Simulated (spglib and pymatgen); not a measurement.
An unreduced description of a crystal follows.

```xyz
22
Lattice="-16.4479 6.7381 4.0286 -3.1411 -6.4068 -2.1088 -6.8695 -1.7072 2.2928" Properties=species:S:1:pos:R:3 pbc="T T T"
O    -11.3620    -2.5432     2.0566
O    -15.4740    -0.8586     3.0637
O    -15.9565     1.7671     3.5733
O    -17.8154    -2.0245     2.3253
O     -6.2810    -4.0739    -0.8610
O    -20.0685     3.4516     4.5804
O    -21.9274    -0.3400     3.3324
O    -18.6170     0.9796     2.1605
O     -8.5579    -1.8463     1.1207
O    -13.9521    -2.7770     1.2670
O     -9.8401    -4.4615     0.2599
O    -17.2643     4.1485     3.6445
O    -12.6699    -0.1618     2.1278
O    -13.1524     2.4639     2.6374
Pr    -6.0892    -2.5664     0.8363
Pr    -7.6598    -5.7698    -0.2181
Pr   -10.8785     1.6562     1.7041
Pr    -4.2250    -4.9162    -1.3645
Ru    -2.6545    -1.7128    -0.3101
Ru   -14.3132     0.8026     2.8505
Ru   -15.8837    -2.4008     1.7961
Ru   -12.4490    -1.5472     0.6497
```

Task: Reduce this cell to its standard setting and name the space group.

Result: Cubic, point group m-3m, Pearson symbol cF88; the primitive cell holds 22 atoms. Sites, in one of the equivalent choices of origin:

Space group Fd-3m, origin choice 1 (No. 227); a = b = c = 10.5224 Å, α = β = γ = 90.00°

```json
[
 {"atom": "Pr", "site": "16c", "symmetry": ".-3m", "x": "0.1250", "y": "0.1250", "z": "0.1250"},
 {"atom": "Ru", "site": "16d", "symmetry": ".-3m", "x": "0.6250", "y": "0.6250", "z": "0.6250"},
 {"atom": "O", "site": "8a", "symmetry": "-43m", "x": "0.0000", "y": "0.0000", "z": "0.0000"},
 {"atom": "O", "site": "48f", "symmetry": "2.mm", "x": "0.0000", "y": "0.0000", "z": "0.2959"}
]
```

Coordinates from mp-3430 of the Materials Project (computed, not measured). Analysis: spglib and pymatgen, 0.01 Å.
